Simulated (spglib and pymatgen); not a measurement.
Simulated powder pattern, Fe Kα, λ = 1.93735 Å (kinematic, ideal powder, no thermal factors, no anomalous dispersion; the 14 strongest lines at most, above 1 %, up to 2θ = 90°):

```csv
2θ (°),I/Imax (%)
26.66,28
30.00,40
31.55,100
32.41,88
33.78,79
36.41,36
36.68,28
37.61,36
38.55,46
39.26,29
41.13,73
45.24,29
50.50,28
68.62,34
```

Problem. Pick the candidate that matches the pattern.
A. CsPPbSe4, Pnma (No. 62), a = 18.8777 Å, b = 7.2213 Å, c = 6.7719 Å, α = β = γ = 90.00°
B. Cs3SnPSe7, P-1 (No. 2), a = 7.7449 Å, b = 10.2495 Å, c = 12.7631 Å, α = 79.53°, β = 88.33°, γ = 69.68°
C. Cs4P2PdSe8, P2₁/c (No. 14), a = 7.7296 Å, b = 13.8843 Å, c = 10.3219 Å, α = γ = 90.00°, β = 93.46°

Solution. C, Cs4P2PdSe8, P2₁/c (No. 14), a = 7.7296 Å, b = 13.8843 Å, c = 10.3219 Å, α = γ = 90.00°, β = 93.46°

Other candidates: CsPPbSe4, DFT-relaxed, Materials Project mp-1193277; Cs3SnPSe7, DFT-relaxed, Materials Project mp-1191952.

The structure is the DFT-relaxed one (GGA, GGA+U or r2SCAN) of Materials Project entry mp-866688. Worked out with spglib and pymatgen to 0.01 Å.
